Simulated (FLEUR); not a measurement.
# Calculated records

## Collinear magnetic orders of Cr3Fe13 (bcc Fe13Cr3) with FLEUR

Symmetry: P4/mmm, No. 123, tetragonal system. The conventional cell has a = 5.739 Å, b = 5.739 Å, c = 5.739 Å, α = 90.00°, β = 90.00°, γ = 90.00°. Nearest to Cr lie 8 Fe at 2.48 Å. Nearest to Fe lie 5 Fe at 2.48 Å and 3 Cr at 2.48 Å. Nearest to Fe lie 8 Fe at 2.48 Å. Nearest to Fe lie 8 Fe at 2.48 Å. ordered model alloy on an ideal lattice, lattice constant by linear interpolation, atoms not relaxed. Farther neighbours are not listed.

- method: PBE; all-electron FLAPW, Dirac cores, scalar-relativistic bands
- program: FLEUR MaX-R8.1
- settings of one run: kmax 3.6 1/bohr, gmax 10.8 1/bohr, muffin tin radii Cr: 2.29, Fe: 2.29 bohr, lmax Cr: [8, 6], Fe: [8, 6], hist occupations, smearing width 0.05 eV, mixer Anderson, mixing 0.05, max iterations 90, stop 2.00e-5 me/bohr³, collinear spin, 7×7×7 k-mesh, mesh matched on, starting moments on Cr and Fe, summing to 28.2 μB
- cost: 2 runs, 33 min in all on 4 MPI ranks of Arm Neoverse V2, shared host (the runs of this entry)
- notes: The structure was built from a prototype and need not be the compound’s stable phase. The run is spin-polarised, with a total moment of 23.98 μB a cell.
- lowest state found: ferrimagnetic (initial ferri -+-+++++++++++-+)
- largest site spin moment: 2.51 μB
- next finished state: non-magnetic, 403 meV a seeded atom higher
- energy gained by spin polarisation: 403 meV a seeded atom

The lowest state found is ferrimagnetic, reached from the start ferri -+-+++++++++++-+, with moments up to 2.51 μB. This is the lowest of 2 finished starts, no proof of the ground state.

[Hosts, paths, dates, database ids (printed as entryN), source tags and the programs' standing remarks are cut or masked in the printed files.]

[Where a cell is said to come from a database of computed structures, the database is the Materials Project.]
